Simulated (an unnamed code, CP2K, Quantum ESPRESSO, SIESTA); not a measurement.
Code comparison for LaPdO4 (P1, 6 atoms in the cell)

Self-consistent single point, at a second geometry (lattice scaled by 0.98). First geometry:

```yaml
crystal:
  lattice:
    - [1.92884, 1.11362, 6.00427]
    - [-1.92884, 1.11362, 6.00427]
    - [0.00000, -2.22723, 6.00427]
  atoms:
    - { symbol: La, position: [0.99996, 0.99892, 0.99809] }
    - { symbol: Pd, position: [0.47987, 0.52028, 0.50575] }
    - { symbol: O, position: [0.59930, 0.62371, 0.60976] }
    - { symbol: O, position: [0.40435, 0.37298, 0.39104] }
    - { symbol: O, position: [0.14275, 0.17442, 0.14603] }
    - { symbol: O, position: [0.87378, 0.80970, 0.84933] }
```

Shared settings, as the unnamed code writes them: kpoints.mp_grid.grid = 5 5 5; scf.occupations.method = gaussian; scf.occupations.width = 0.272 eV. Potentials and cutoffs stand in the table.

```
code                                                                                                                                      model  ΔF from the first geometry (meV/atom)  pressure (GPa)  largest force (eV/Å)       cutoff
----------------  -----------------------------------------------------------------------------------------------------------------------------  -------------------------------------  --------------  --------------------  -----------
CP2K                                                                 PBEsol, GPW, DZVP-MOLOPT-SR-GTH basis, GTH-PBE potentials (GTH_POTENTIALS)                                    5.1            6.81                     –  grid 500 Ry
unnamed                                                                                                         PBEsol, PAW files made with PBE                                   -7.5            3.44                 2.145       420 eV
Quantum ESPRESSO                                                                           PBEsol, GBRV 1.5 ultrasoft (PBESOL) pseudopotentials                                   -1.3            5.27                 2.228        40 Ry
SIESTA            GGA PBEsol, numerical atomic orbitals TZP, PseudoDojo PBEsol standard norm-conserving potentials (rewritten from UPF to PSML)                                    6.4            7.43                 2.222  grid 350 Ry
```

Size of the force on each atom (eV/Å): Sizes of forces hide their directions.

| code | La1 | Pd2 | O3 | O4 | O5 | O6 |
|---|---|---|---|---|---|---|
| unnamed code | 0.417 | 2.145 | 0.652 | 0.651 | 0.489 | 1.270 |
| Quantum ESPRESSO | 0.420 | 2.228 | 0.829 | 0.653 | 0.485 | 1.350 |
| SIESTA | 0.417 | 2.222 | 0.704 | 0.786 | 0.417 | 1.325 |

A dash marks a value that a program does not give, or that is left out as unsure.

On the unnamed code's run: spin polarisation is off; with an odd number of electrons in the cell that forces a metal, and a magnetic state may lie lower.

The spread over the programs that give each value: ΔF from the first geometry within 13.9 meV/atom; pressure within 3.99 GPa; largest force within 0.083 eV/Å.

CP2K and SIESTA use small atom-centred bases, whose incompleteness enters pressures, forces and empty levels differently from a plane-wave cutoff. The unnamed code's pressure is given at a fixed set of plane waves, as the other plane-wave codes print theirs; with its correction for the finite basis it is 3.85 GPa (the shift of 0.41 GPa shows how far the cutoff is from converged). In the pressure, CP2K (by 2.46) and SIESTA (by 3.08) lie more than 1 GPa from the median of the plane-wave programs.

The shared mesh is coarse (it stands for a supercell whose shortest vector is 19 Å), so the values are not converged in it.

The starting cell comes from a database of computed structures (which also holds hypothetical and non-ambient phases and stackings), without a prior relaxation at this level. Its atoms were displaced at random from the sites of space group no. 166. For this run, on top of that: lattice scaled by 0.98.

Keys are those of the unnamed code.
